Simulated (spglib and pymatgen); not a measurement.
## Lu2Ga5Ni12 in P6₃/mmc

Space group P6₃/mmc (No. 194); a = b = 8.3833 Å, c = 8.2888 Å, α = β = 90.00°, γ = 120.00°

```
atom  site  symmetry       x       y       z
----  ----  --------  ------  ------  ------
Lu      2b      -6m2  0.0000  0.0000  0.2500
Lu      2d      -6m2  0.6667  0.3333  0.2500
Ga      4f       3m.  0.3333  0.6667  0.1058
Ga      6g     .2/m.  0.5000  0.5000  0.5000
Ni     12j       m..  0.0266  0.3520  0.2500
Ni     12k       .m.  0.3324  0.1662  0.0145
```

**Question.** Decompose the zone-centre vibrations into irreducible representations and say which are IR or Raman active.

**Answer.** Point group 6/mmm, 38 atoms in the primitive cell, 114 modes. Γ = 5A1g + 3A2g + 6B1g + 2B2g + 6E1g + 10E2g + 3A1u + 8A2u + 4B1u + 7B2u + 13E1u + 9E2u. Acoustic: A2u + E1u. IR active: 7A2u + 12E1u. Raman active: 5A1g + 6E1g + 10E2g. Silent: 3A2g + 6B1g + 2B2g + 3A1u + 4B1u + 7B2u + 9E2u. (Labels as in phonopy's character tables, standard setting.)

Coordinates from mp-1201787 of the Materials Project (computed, not measured). Worked out with spglib and pymatgen to 0.01 Å.
